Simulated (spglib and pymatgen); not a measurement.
```cif
data_H4As4Co4O20Sr4
_chemical_formula_sum 'Sr4 Co4 H4 As4 O20'
_space_group_name_H-M_alt 'P212121'
_space_group_IT_number 19
_space_group_name_Hall 'P 2ac 2ab'
_cell_length_a 6.13424
_cell_length_b 7.74393
_cell_length_c 9.32003
_cell_angle_alpha 90.000
_cell_angle_beta 90.000
_cell_angle_gamma 90.000
loop_
_space_group_symop_operation_xyz
  'x, y, z'
  '-x+1/2, -y, z+1/2'
  'x+1/2, -y+1/2, -z'
  '-x, y+1/2, -z+1/2'
loop_
_atom_site_label
_atom_site_type_symbol
_atom_site_symmetry_multiplicity
_atom_site_Wyckoff_symbol
_atom_site_fract_x
_atom_site_fract_y
_atom_site_fract_z
_atom_site_occupancy
Sr1 Sr 4 a 0.52640 0.13450 0.16640 1
Co1 Co 4 a 0.24290 0.24160 0.49370 1
H1 H 4 a 0.48990 0.49880 0.01520 1
As1 As 4 a 0.01330 0.88260 0.31380 1
O1 O 4 a 0.00770 0.55950 0.07010 1
O2 O 4 a 0.06550 0.71220 0.42750 1
O3 O 4 a 0.23080 0.36000 0.27820 1
O4 O 4 a 0.25960 0.10720 0.70350 1
O5 O 4 a 0.00310 0.39100 0.56740 1
```

**Question.** How many optical modes are there at Γ, of which symmetry, and which show in IR and Raman spectra?

**Answer.** Point group 222, 36 atoms in the primitive cell, 108 modes. Γ = 27A + 27B1 + 27B2 + 27B3. Acoustic: B1 + B2 + B3. IR active: 26B1 + 26B2 + 26B3. Raman active: 27A + 26B1 + 26B2 + 26B3. Silent: none. (Labels as in phonopy's character tables, standard setting.)

**Question.** State what symmetry allows for the dielectric, piezoelectric and elastic tensors.

**Answer.** 
| Property | Value |
|---|---|
| Point group | 222 |
| Centre of inversion | no |
| Chiral (Sohncke) group | yes |
| Spontaneous polarisation | forbidden |
| Dielectric tensor | 3 independent; non-zero ε11, ε22, ε33 |
| Piezoelectric tensor | 3 independent; non-zero d14, d25, d36 |
| Elastic tensor | 9 independent; non-zero C11, C12, C13, C22, C23, C33, C44, C55, C66 |

(Cartesian frame: a along x, b in the xy plane; Voigt indices.)

Coordinates from mp-1194871 of the Materials Project (computed, not measured). By spglib and pymatgen, symprec 0.01 Å.
